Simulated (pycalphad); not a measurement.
All values are pycalphad results on the COST 507 light-alloy database (1999) (1 atm), not direct measurements. These are 1990s assessments: newer ones move some temperatures and phases. Kinetics are ignored, which matters at the lower temperatures.

Molar enthalpy of Ti-50.25Fe (wt.%) in equilibrium (SER reference):

```
T (°C)  H (kJ/mol)         phases
------  ----------  -------------
1877         68.16         liquid
1802         64.69         liquid
1727         61.23         liquid
1652         57.77         liquid
1577         54.32         liquid
1502         50.89         liquid
1427         47.57         liquid
1352         44.36         liquid
1277         28.23  FETI + liquid
1202         22.06  FETI + liquid
1127         18.32  FETI + liquid
1052         13.59     FETI + bcc
977          11.04     FETI + bcc
902           8.55     FETI + bcc
827           6.12     FETI + bcc
752           3.74     FETI + bcc
677           1.41     FETI + bcc
602          -0.86     FETI + bcc
527          -3.62     FETI + hcp
452          -5.78     FETI + hcp
377          -7.90     FETI + hcp
302          -9.96     FETI + hcp
227         -11.97     FETI + hcp
```

Cooling from 1352 °C to 1052 °C, across the freezing range, releases 30.8 kJ/mol, or 597 J/g. The slope is 43 J/(mol K) in the liquid and 34 J/(mol K) just below the solidus, where it includes any heat of precipitation. Liquidus 1313 °C, solidus 1076 °C. Changes were sought between steps of 75 K, so a narrower field can be missed.

Database names, with the compositions (at.%) that they take in these runs: FETI: Ti 50 Fe 50.
